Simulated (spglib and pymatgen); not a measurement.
# K₂FeF₅: a form to analyse

Space group Pnma (No. 62); a = 7.2949 Å, b = 5.6501 Å, c = 11.4872 Å, α = 90.00°, β = 90.00°, γ = 90.00°

```csv
atom,site,symmetry,x,y,z
K,4c,.m.,0.1618,0.2500,0.4149
K,4c,.m.,0.0185,0.7500,0.2215
Fe,4c,.m.,0.1745,0.2500,0.0637
F,4a,-1,0.0000,0.0000,0.0000
F,4c,.m.,0.0251,0.2500,0.1987
F,4c,.m.,0.2177,0.7500,0.4099
F,8d,1,0.3276,0.0028,0.1160
```

**Question.** Which reflections appear in the electron diffraction pattern down [110]?

**Answer.** one of each Friedel pair, out to 0.52 1/Å (kinematic intensities, thin crystal, no double diffraction; above 0.5 % of the strongest):

```csv
hkl,g (1/Å),d (Å),I (%)
002,0.174,5.744,18
1 -1 1,0.240,4.163,9.2
1 -1 -1,0.240,4.163,9.2
1 -1 2,0.284,3.526,1.1
1 -1 -2,0.284,3.526,1.1
1 -1 3,0.344,2.907,3.2
1 -1 -3,0.344,2.907,3.2
004,0.348,2.872,3.5
1 -1 4,0.414,2.416,2.9
1 -1 -4,0.414,2.416,2.9
2 -2 1,0.456,2.192,54
2 -2 -1,0.456,2.192,54
2 -2 2,0.480,2.082,100
2 -2 -2,0.480,2.082,100
2 -2 3,0.518,1.929,72
2 -2 -3,0.518,1.929,72
```

Structure: Materials Project mp-1204916, relaxed with DFT. (spglib and pymatgen; tolerance 0.01 Å.)
